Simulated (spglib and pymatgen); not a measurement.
Ho$_{2}$PbS$_{4}$ in Pnma

Space group Pnma (No. 62); a = 12.027 Å, b = 3.957 Å, c = 14.355 Å, α = β = γ = 90.00°

```
atom  site  symmetry       x       y       z
----  ----  --------  ------  ------  ------
Ho      4c       .m.  0.0597  0.2500  0.1088
Ho      4c       .m.  0.0844  0.2500  0.6006
Pb      4c       .m.  0.2218  0.2500  0.3365
S       4c       .m.  0.2053  0.7500  0.1702
S       4c       .m.  0.1266  0.7500  0.4725
S       4c       .m.  0.4830  0.2500  0.2119
S       4c       .m.  0.0881  0.2500  0.9231
```

All S atoms are moved by 0.15 Å along [110], the rest is kept.

What space group results, and how do the sites split?

Monoclinic, point group m (order 2, from 8), Pearson symbol mP28. Geometry alone; nothing is said of energy. Sites in one of the equivalent settings:

Space group Pc (No. 7); a = 3.957 Å, b = 14.355 Å, c = 12.027 Å, α = β = γ = 90.00°

```json
[
 {"atom": "Ho", "site": "2a", "symmetry": "1", "x": "0.2500", "y": "0.6412", "z": "0.0597"},
 {"atom": "Ho", "site": "2a", "symmetry": "1", "x": "0.7500", "y": "0.1412", "z": "0.4403"},
 {"atom": "Ho", "site": "2a", "symmetry": "1", "x": "0.2500", "y": "0.1494", "z": "0.0844"},
 {"atom": "Ho", "site": "2a", "symmetry": "1", "x": "0.7500", "y": "0.6494", "z": "0.4156"},
 {"atom": "Pb", "site": "2a", "symmetry": "1", "x": "0.2500", "y": "0.4135", "z": "0.2218"},
 {"atom": "Pb", "site": "2a", "symmetry": "1", "x": "0.7500", "y": "0.0865", "z": "0.7782"},
 {"atom": "S", "site": "2a", "symmetry": "1", "x": "0.2382", "y": "0.0798", "z": "0.2829"},
 {"atom": "S", "site": "2a", "symmetry": "1", "x": "0.7382", "y": "0.5798", "z": "0.1934"},
 {"atom": "S", "site": "2a", "symmetry": "1", "x": "0.2382", "y": "0.2225", "z": "0.8616"},
 {"atom": "S", "site": "2a", "symmetry": "1", "x": "0.7382", "y": "0.2775", "z": "0.1147"},
 {"atom": "S", "site": "2a", "symmetry": "1", "x": "0.2382", "y": "0.5381", "z": "0.4711"},
 {"atom": "S", "site": "2a", "symmetry": "1", "x": "0.7382", "y": "0.0381", "z": "0.0052"},
 {"atom": "S", "site": "2a", "symmetry": "1", "x": "0.2382", "y": "0.1731", "z": "0.5762"},
 {"atom": "S", "site": "2a", "symmetry": "1", "x": "0.7382", "y": "0.3269", "z": "0.4001"}
]
```

The structure is the DFT-relaxed one (GGA, GGA+U or r2SCAN) of Materials Project entry mp-1193815. (spglib and pymatgen; tolerance 0.01 Å.)
